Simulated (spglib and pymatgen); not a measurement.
## KAgF4: one structure

```yaml
crystal:
  lattice:
    - [-2.90176, 2.90176, 5.79622]
    - [2.90176, -2.90176, 5.79622]
    - [2.90176, 2.90176, -5.79622]
  atoms:
    - { symbol: K, position: [0.25000, 0.25000, 0.00000] }
    - { symbol: K, position: [0.75000, 0.75000, 0.00000] }
    - { symbol: Ag, position: [0.50000, 0.00000, 0.50000] }
    - { symbol: Ag, position: [0.00000, 0.50000, 0.50000] }
    - { symbol: F, position: [0.44646, 0.94646, 0.16262] }
    - { symbol: F, position: [0.55354, 0.05354, 0.83738] }
    - { symbol: F, position: [0.94646, 0.78384, 0.50000] }
    - { symbol: F, position: [0.05354, 0.21616, 0.50000] }
    - { symbol: F, position: [0.78384, 0.28384, 0.83738] }
    - { symbol: F, position: [0.21616, 0.71616, 0.16262] }
    - { symbol: F, position: [0.28384, 0.44646, 0.50000] }
    - { symbol: F, position: [0.71616, 0.55354, 0.50000] }
```

**Question.** Write the same structure as an XYZ file.

**Answer.** 
```xyz
12
Lattice="-2.9018 2.9018 5.7962 2.9018 -2.9018 5.7962 2.9018 2.9018 -5.7962" Properties=species:S:1:pos:R:3 pbc="T T T"
K      0.0000     0.0000     2.8981
K      0.0000     0.0000     8.6943
Ag     0.0000     2.9018     0.0000
Ag     2.9018     0.0000     0.0000
F      1.9228    -0.9790     7.1311
F      0.9790     3.8807    -1.3349
F      0.9790     1.9228     7.1311
F      1.9228     0.9790    -1.3349
F      0.9790     3.8807     1.3349
F      1.9228    -0.9790     4.4613
F      1.9228     0.9790     1.3349
F      0.9790     1.9228     4.4613
```

Coordinates from mp-7387 of the Materials Project (computed, not measured). Worked out with spglib and pymatgen to 0.01 Å.
